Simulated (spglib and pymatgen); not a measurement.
Total pair distribution g(r) of the ideal crystal, all pairs weighted alike, broadened by a Gaussian of σ = 0.08 Å:

```
r (Å)  g(r)
-----  ----
2.4    0.00
2.5    0.18
2.6    1.85
2.7    4.06
2.8    1.87
2.9    0.20
3.0    0.66
3.1    4.15
3.2    5.79
3.3    2.40
3.4    0.56
3.5    0.05
3.6    0.00
3.7    0.00
3.8    0.00
3.9    0.00
4.0    0.00
4.1    0.00
4.2    0.00
4.3    0.00
4.4    0.01
4.5    0.20
4.6    1.59
4.7    2.65
4.8    1.28
4.9    2.33
5.0    2.94
5.1    0.80
5.2    0.15
5.3    1.23
5.4    3.02
5.5    1.56
5.6    0.17
5.7    0.00
5.8    0.01
5.9    0.30
6.0    1.37
```

Problem. Which structure gives this pair distribution?
(A) Y3Pt, Pnma (No. 62), a = 7.0844 Å, b = 9.7572 Å, c = 6.4919 Å, α = β = γ = 90.00°
(B) YPt2, Fd-3m, origin choice 1 (No. 227), a = b = c = 7.6508 Å, α = β = γ = 90.00°
(C) Y5Ge3, P6₃/mcm (No. 193), a = b = 8.4932 Å, c = 6.4454 Å, α = β = 90.00°, γ = 120.00°
(D) YN, Fm-3m (No. 225), a = b = c = 4.8967 Å, α = β = γ = 90.00°

Solution. B, YPt2, Fd-3m, origin choice 1 (No. 227), a = b = c = 7.6508 Å, α = β = γ = 90.00°

Other candidates: YN, DFT-relaxed, Materials Project mp-2114; Y3Pt, DFT-relaxed, Materials Project mp-7343; Y5Ge3, DFT-relaxed, Materials Project mp-17751.

The structure is the DFT-relaxed one (GGA, GGA+U or r2SCAN) of Materials Project entry mp-2674. Analysis: spglib and pymatgen, 0.01 Å.
